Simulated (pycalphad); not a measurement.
An equivalent pycalphad script:

```python
from pycalphad import Database, equilibrium, calculate, variables as v
import numpy as np
db = Database('COST507.tdb')
comps = ['SN', 'AL', 'VA']
phases = ['BCT_A5', 'FCC_A1', 'LIQUID']
eq = equilibrium(db, comps, phases, {v.X('AL'): 0.327, v.T: np.arange(1600, 349, -40), v.P: 101325, v.N: 1}, output=['HM', 'SM'])
```

All values are pycalphad results on the COST 507 light-alloy database (1999) (1 atm), not direct measurements. The database dates from 1999; later assessments differ in places, in temperatures and in the compounds included. Phase fractions are per mole of atoms.

Results at three of the temperatures:

```
T = 1600.00 K, P = 101325 Pa, N = 1 mol of atoms
G = -128793 J/mol, H = 49449 J/mol, S = 111.40 J/(mol K)  (SER reference)
chemical potentials (J/mol): Sn -141533, Al -102573
phase             fraction      x(Sn)      x(Al)
LIQUID              1.0000     0.6730     0.3270
```

```
T = 1560.00 K, P = 101325 Pa, N = 1 mol of atoms
G = -124352 J/mol, H = 48268 J/mol, S = 110.65 J/(mol K)  (SER reference)
chemical potentials (J/mol): Sn -136873, Al -98582
phase             fraction      x(Sn)      x(Al)
LIQUID              1.0000     0.6730     0.3270
```

```
T = 760.00 K, P = 101325 Pa, N = 1 mol of atoms
G = -43368 J/mol, H = 22504 J/mol, S = 86.67 J/(mol K)  (SER reference)
chemical potentials (J/mol): Sn -50829, Al -28012
phase             fraction      x(Sn)      x(Al)
LIQUID              0.8853     0.7600     0.2400
FCC_A1              0.1147     0.0012     0.9988
```

Changes of the phase set, refined by bisection:

| T (°C) | phases above | phases below |
|---|---|---|
| 525.2 | liquid | fcc + liquid |
| 229.2 | fcc + liquid | bct (Sn) + fcc |

FCC_A1 is fcc.
